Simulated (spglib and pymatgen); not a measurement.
```
CELL_PARAMETERS angstrom
     -2.46096     2.72424     3.62847
      2.46096    -2.72424     3.62847
      2.46096     2.72424    -3.62847
ATOMIC_POSITIONS crystal
  Nd 0.00275 0.00275 0.00000
  Cu 0.61573 0.36509 0.74936
  Cu 0.61573 0.86637 0.25064
  Cu 0.27938 0.77938 0.50000
  Pd 0.61500 0.36821 0.24679
  Pd 0.12142 0.36821 0.75321
```

Q: Compute the reciprocal basis b1, b2, b3 (a_i·b_j = 2π δ_ij).

A: rows in 1/Å:
```
0.0000  1.1532  0.8658
1.2766  0.0000  0.8658
1.2766  1.1532  0.0000
```

Zone volume 2.549 Å⁻³.

Q: How many irreducible k-points remain of a Γ-centred 6×6×6 mesh, with time reversal?

A: 46 of 216.

Coordinates from mp-1220182 of the Materials Project (computed, not measured). (spglib and pymatgen; tolerance 0.01 Å.)
